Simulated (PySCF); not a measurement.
Gas-phase reaction: 2 AuH = Au2 + H2

Energies from PySCF, thermal terms from the rigid-rotor harmonic-oscillator model, ideal gas at 1 bar. † marks an energy on the PBE0/def2-TZVP geometry and frequencies; other levels use their own. MP2 and CCSD(T) freeze the core. All species are closed-shell singlets. Au: scalar-relativistic def2 core potential, no spin-orbit coupling. MP2 isn't extrapolated to the basis-set limit. CCSD(T) isn't extrapolated to the basis-set limit. Warning, large T1 diagnostic: AuH (CCSD(T)/def2-TZVPP†).

| level | ΔH°(298 K), kJ |
|---|---|
| CCSD(T)/def2-TZVPP† | -45 |
| HF/def2-TZVP† | ? |
| MP2/def2-SVP† | ? |
| PBE0/def2-QZVP† | -54 |
| PBE0/def2-SVP† | ? |
| PBE0/def2-TZVP | ? |
| ωB97M-V/def2-TZVP† | -62 |
| ωB97X-V/def2-TZVP† | -63 |

Some entries are withheld; supply them.


- HF/def2-TZVP†, ΔH°(298 K), kJ: -97
- MP2/def2-SVP†, ΔH°(298 K), kJ: -63
- PBE0/def2-SVP†, ΔH°(298 K), kJ: -48
- PBE0/def2-TZVP, ΔH°(298 K), kJ: -58
